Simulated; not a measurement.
Input and output of a self-consistent single point for AlB₂ (P1, 3 atoms in the cell) (unnamed code).

Method of the run: PBE (plane waves, PAW; the unnamed code).

The change in words: atoms moved at random. Reference geometry:
```yaml
crystal:
  lattice:
    - [1.51599, -2.62577, 0.00000]
    - [1.51599, 2.62577, 0.00000]
    - [0.00000, 0.00000, 3.28380]
  atoms:
    - { symbol: Al, position: [0.00000, 0.00000, 0.00000] }
    - { symbol: B, position: [0.33333, 0.66667, 0.50000] }
    - { symbol: B, position: [0.66667, 0.33333, 0.50000] }
```

Reference input (self-consistent single point, DFT, PBE, plane waves, default PAW files): basis.ecutwfc = 420 eV; kpoints.mp_grid.grid = 16 16 13; hamiltonian.xc = pbe; hamiltonian.pseudopotentials = {kind: paw} (the program's default PAW files); scf.occupations.method = gaussian; scf.occupations.width = 0.136 eV. This run's input differs from it in these lines:

Input for the unnamed code:
```diff
@@ -6,5 +6,5 @@
   atoms:
-    - { symbol: Al, position: [0.00000000, 0.00000000, 0.00000000] }
-    - { symbol: B, position: [0.33333333, 0.66666667, 0.50000000] }
-    - { symbol: B, position: [0.66666667, 0.33333333, 0.50000000] }
+    - { symbol: Al, position: [0.00280900, -0.00974700, -0.00079900] }
+    - { symbol: B, position: [0.33104400, 0.66992900, 0.49640000] }
+    - { symbol: B, position: [0.66614700, 0.33981800, 0.50439900] }
 basis:
```

Output, abridged:

```
SCF iter   1: F=—  HF=-849.449195 eV  |F-HF|=—  |Δ(HF+E_count)|=         —  Δρ=2.73e-3  dr2=2.22e-3  ethr=1.77e-3  ⟨swp⟩=5.2  Hψ=99949  notcnv=0
all-band conjugate gradients solve this SCF's bands
preconditioner: auto → none
SCF iter   2: F=—  HF=-849.448967 eV  |F-HF|=—  |Δ(HF+E_count)|=   2.28e-4  Δρ=1.57e-3  dr2=7.67e-4  ethr=2.47e-5  ⟨swp⟩=1.1  Hψ=28802  notcnv=0
SCF iter   3: F=—  HF=-849.448803 eV  |F-HF|=—  |Δ(HF+E_count)|=   1.64e-4  Δρ=1.51e-4  dr2=9.82e-6  ethr=8.52e-6  ⟨swp⟩=2.1  Hψ=21906  notcnv=0
SCF iter   4: F=—  HF=-849.448800 eV  |F-HF|=—  |Δ(HF+E_count)|=   3.33e-6  Δρ=4.87e-5  dr2=4.71e-7  ethr=1.09e-7  ⟨swp⟩=2.1  Hψ=20139  notcnv=0
iter 5 did not close the SCF: its close was put off for the readings that it lacked (scf_convergence_deferred on its scf_iter line)
SCF iter   5: F=-849.448800 eV  HF=-849.448800 eV  |F-HF|=2.97e-9  |Δ(HF+E_count)|=   4.07e-8  Δρ=8.58e-6  dr2=1.28e-8  ethr=5.23e-9  ⟨swp⟩=2.4  Hψ=21326  notcnv=0
SCF iter   6: F=-849.448800 eV  HF=-849.448800 eV  |F-HF|=2.63e-11  |Δ(HF+E_count)|=  4.23e-10  Δρ=1.11e-6  dr2=2.00e-10  ethr=1.42e-10  ⟨swp⟩=2.9  Hψ=62468  notcnv=0
SCF 1 converged in 6 iterations: F = -849.448800 eV  dr2 = 2.00e-10
Free energy (F): -849.448800 eV
Internal energy: -849.445085 eV  (E = F + TS)
E sigma→0 (E₀):  -849.446943 eV
Entropy (-TS):   -0.003715 eV (-1.238 meV/atom)
Fermi energy:    11.633788 eV
--- Forces (eV/Å), atoms counted from 1 ---
  atom   1  Al     0.05508726     0.16539324     0.02933940
  atom   2  B      0.10709581    -0.02245356     0.10956209
  atom   3  B     -0.16218436    -0.14294366    -0.13889543
--- Stress (GPa, compression-positive) ---
       -4.874116      -0.068170       0.011279
       -0.068170      -4.641257       0.025511
        0.011279       0.025511       0.393962
  P = ⅓ Tr σ = -3.0405 GPa (-30.405 kbar)
  The stress holds the Pulay correction. Without it, at fixed plane waves, as pw.x and ABINIT print it: P = -3.2961 GPa
```

The run converged in 6 iterations. Against the reference run the free energy goes up by 2.3 meV/atom, the pressure goes from -3.20 to -3.04 GPa and the largest force goes from 0.000 to 0.257 eV/Å.

The starting cell has typed, rounded lattice constants, without a prior relaxation at this level. Its lattice was rescaled by a random factor within 2.5 % of one. For this run, on top of that: atoms moved at random. With a pressure of about -3 GPa the cell is away from its equilibrium volume at this level. The unnamed code's pressure includes its estimate of the finite-basis (Pulay) stress.

Cost on one core of a shared machine: roughly 40 s.
